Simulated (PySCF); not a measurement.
Gas-phase reaction: 3 InHCl2 → InH3 + 2 Cl + 2 InCl2

Method: PySCF energies (xtb for GFN2) plus ideal-gas RRHO corrections (1 bar). † marks an energy on the PBE0/def2-TZVP geometry and frequencies; other levels use their own. MP2 and CCSD(T) freeze the core. Open shells (unrestricted): Cl (multiplicity 2), InCl2 (multiplicity 2); the rest are closed-shell singlets. GFN2 has no spin-polarisation term. Spin-orbit splitting is ignored; it lowers the true energy and changes the entropy of Cl. In: scalar-relativistic def2 core potential, no spin-orbit coupling. InHCl2, InH3, InCl2: computed as isolated molecules; such fragments, hydroxides, amides, oligomers or adducts are transient or little studied in the gas. MP2 isn't extrapolated to the basis-set limit. CCSD(T) isn't extrapolated to the basis-set limit.

```
level                ΔH°(298 K), kJ
-------------------  --------------
CCSD(T)/def2-SVP†               718
CCSD(T)/def2-TZVPP†             [?]
GFN2-xTB                        700
HF/def2-TZVP†                   577
MP2/def2-SVP†                   750
MP2/def2-TZVPP†                 802
PBE0/def2-SVP†                  [?]
r2SCAN/def2-TZVP†               [?]
LDA/def2-TZVP†                  866
ωB97M-V/def2-TZVP†              [?]
```

**Question.** Complete the blanks.

**Answer.** 
- CCSD(T)/def2-TZVPP†, ΔH°(298 K), kJ: 758
- PBE0/def2-SVP†, ΔH°(298 K), kJ: 743
- r2SCAN/def2-TZVP†, ΔH°(298 K), kJ: 763
- ωB97M-V/def2-TZVP†, ΔH°(298 K), kJ: 785
